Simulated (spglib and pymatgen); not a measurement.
```cif
data_Ca2Pd4Si4
_chemical_formula_sum 'Ca2 Si4 Pd4'
_space_group_name_H-M_alt 'I4/mmm'
_space_group_IT_number 139
_space_group_name_Hall '-I 4 2'
_cell_length_a 4.19851
_cell_length_b 4.19851
_cell_length_c 9.87698
_cell_angle_alpha 90.000
_cell_angle_beta 90.000
_cell_angle_gamma 90.000
loop_
_atom_site_label
_atom_site_type_symbol
_atom_site_symmetry_multiplicity
_atom_site_Wyckoff_symbol
_atom_site_fract_x
_atom_site_fract_y
_atom_site_fract_z
_atom_site_occupancy
Ca1 Ca 2 a 0.00000 0.00000 0.00000 1
Si1 Si 4 e 0.00000 0.00000 0.37880 1
Pd1 Pd 4 d 0.00000 0.50000 0.25000 1
```

Question: Do the factor-group analysis of the Γ-point phonons.

Answer: Point group 4/mmm, 5 atoms in the primitive cell, 15 modes. Γ = A1g + B1g + 2Eg + 3A2u + 3Eu. Acoustic: A2u + Eu. IR active: 2A2u + 2Eu. Raman active: A1g + B1g + 2Eg. Silent: none. (Labels as in phonopy's character tables, standard setting.)

Question: Which tensor components does the point group allow?

Answer: 
- Point group = 4/mmm
- Centre of inversion = yes
- Chiral (Sohncke) group = no
- Spontaneous polarisation = forbidden
- Dielectric tensor = 2 independent; non-zero ε11, ε22, ε33
- Piezoelectric tensor = all zero
- Elastic tensor = 6 independent; non-zero C11, C12, C13, C22, C23, C33, C44, C55, C66

(Cartesian frame: a along x, b in the xy plane; Voigt indices.)

The structure is the DFT-relaxed one (GGA, GGA+U or r2SCAN) of Materials Project entry mp-567769. (spglib and pymatgen; tolerance 0.01 Å.)
